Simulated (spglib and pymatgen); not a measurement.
This cell was written in a non-standard basis with a shifted origin.

```xyz
10
Lattice="2.7457 -1.5852 -4.3845 -2.7457 1.5852 -8.7690 2.7457 1.5852 -8.7690" Properties=species:S:1:pos:R:3 pbc="T T T"
Cu     1.7129    -0.7087    -4.8882
Cu    -1.0327     0.8765    -7.0804
La    -1.0327     0.8765   -10.3688
La     1.7129    -0.7087    -8.1765
O      0.4781     0.3230   -12.5611
O      0.4781     1.4301    -8.1766
O      2.9478     1.4301   -14.7533
O      1.9890     0.8765   -10.3688
O      1.4369     0.8765   -16.9456
O      0.2021     1.9082   -14.7533
```

Question: Determine the space group and list the independent atoms.

Answer: Trigonal, point group -3m, Pearson symbol hR10; the primitive cell holds 10 atoms. Sites, in one of the equivalent choices of origin:

Space group R-3c, hexagonal axes (No. 167); a = b = 5.491 Å, c = 13.154 Å, α = β = 90.00°, γ = 120.00°

| atom | site | symmetry | x | y | z |
|---|---|---|---|---|---|
| La | 6a | 32 | 0.0000 | 0.0000 | 0.2500 |
| Cu | 6b | -3. | 0.0000 | 0.0000 | 0.0000 |
| O | 18e | .2 | 0.4497 | 0.4497 | 0.2500 |

Coordinates from mp-3474 of the Materials Project (computed, not measured). Worked out with spglib and pymatgen to 0.01 Å.
